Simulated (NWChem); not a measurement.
System meant: C₂H₂O₄ cation, doublet; SMILES of the neutral closed-shell parent OC(C(O)=O)=O

Input file for NWChem:

```
start job
memory heap 200 mb stack 900 mb global 1100 mb
charge 1
geometry units angstroms noautoz
  O      1.119039     1.340610    -0.190700
  C     -0.046515     0.811896    -0.190464
  O     -1.147953     1.264521    -0.190303
  C      0.046515    -0.811896    -0.190464
  O     -1.119039    -1.340610    -0.190700
  O      1.147953    -1.264521    -0.190303
  H      1.095734     2.320049    -0.190731
  H     -1.095734    -2.320049    -0.190731
end
basis spherical
  * library def2-svp
end
dft
  odft
  mult 2
  xc b3lyp
  iterations 4
  mulliken
end
task dft energy
```

End of the output:

```
     --------------------------
     Expectation value of S2:
     --------------------------
      <S2> =      0.7559 (Exact =     0.7500)

 center of mass
 --------------
 x =   0.00000000 y =   0.00000000 z =   0.00000000

 moments of inertia (a.u.)
 ------------------
         485.538965631110           0.000000000000           0.000000000000
           0.000000000000         300.103450342700           0.000000000000
           0.000000000000           0.000000000000         785.642415973811

     Multipole analysis of the density
     ---------------------------------

     L   x y z        total         alpha         beta         nuclear
     -   - - -        -----         -----         ----         -------
     0   0 0 0      1.000000    -23.000000    -22.000000     46.000000

     1   1 0 0     -0.000000     -0.000000     -0.000000      0.000000
     1   0 1 0      0.000000      0.000000      0.000000      0.000000
     1   0 0 1      0.000000      0.000000      0.000000      0.000000

     2   2 0 0    -24.027657    -91.062391    -85.500708    152.535442
     2   1 1 0      4.464606      0.715527     -3.384882      7.133962
     2   1 0 1     -0.000000     -0.000000     -0.000000      0.000000
     2   0 2 0     -5.308010   -137.236526   -131.790984    263.719500
     2   0 1 1     -0.000000     -0.000000      0.000000      0.000000
     2   0 0 2    -21.807945    -11.045947    -10.761998      0.000000

 ------------------------------------------------------------------------
 dft energy failed                                                                                  0
 ------------------------------------------------------------------------
 ------------------------------------------------------------------------
  current input line :
    24: task dft energy
 ------------------------------------------------------------------------
 ------------------------------------------------------------------------
 This type of error is most commonly associated with calculations not reaching convergence criteria
 ------------------------------------------------------------------------
 For more information see the NWChem manual at https://nwchemgit.github.io

0:dft energy failed:Received an Error in Communication
```

Task: Find the fault in this run and fix the input.

Result: The run did not converge; its last values are not results. Cause: the SCF was allowed too few iterations. This input runs:
```
start job
memory heap 200 mb stack 900 mb global 1100 mb
charge 1
geometry units angstroms noautoz
  O      1.119039     1.340610    -0.190700
  C     -0.046515     0.811896    -0.190464
  O     -1.147953     1.264521    -0.190303
  C      0.046515    -0.811896    -0.190464
  O     -1.119039    -1.340610    -0.190700
  O      1.147953    -1.264521    -0.190303
  H      1.095734     2.320049    -0.190731
  H     -1.095734    -2.320049    -0.190731
end
basis spherical
  * library def2-svp
end
dft
  odft
  mult 2
  xc b3lyp
  iterations 150
  mulliken
end
task dft energy
```
It converges to -377.66974 Ha (B3LYP/def2-SVP, spin-unrestricted).
